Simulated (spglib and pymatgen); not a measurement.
**CaCoAsHO5: one structure**

Space group P2₁2₁2₁ (No. 19); a = 6.0042 Å, b = 7.5898 Å, c = 9.0843 Å, α = β = γ = 90.00°

```csv
atom,site,symmetry,x,y,z
Ca,4a,1,0.4768,0.1277,0.1726
Co,4a,1,0.2443,0.7415,0.0055
H,4a,1,0.0166,0.0115,0.9791
As,4a,1,0.0171,0.3767,0.1775
O,4a,1,0.4953,0.1037,0.4280
O,4a,1,0.2455,0.3928,0.2931
O,4a,1,0.0095,0.0540,0.4439
O,4a,1,0.0903,0.2080,0.0603
O,4a,1,0.2671,0.1503,0.7300
```

Primitive lattice vectors (Å):
```
6.0042  0.0000  0.0000
0.0000  7.5898  0.0000
0.0000  0.0000  9.0843
```

### Question
Give the reciprocal lattice vectors (with 2π) and the volume of the Brillouin zone.

### Answer
rows in 1/Å:
```
1.0465  0.0000  0.0000
0.0000  0.8278  0.0000
0.0000  0.0000  0.6916
```

Zone volume 0.5992 Å⁻³.

### Question
How many irreducible k-points remain of a Γ-centred 6×5×4 mesh, with time reversal?

### Answer
36 of 120.

The structure is the DFT-relaxed one (GGA, GGA+U or r2SCAN) of Materials Project entry mp-23815. (spglib and pymatgen; tolerance 0.01 Å.)
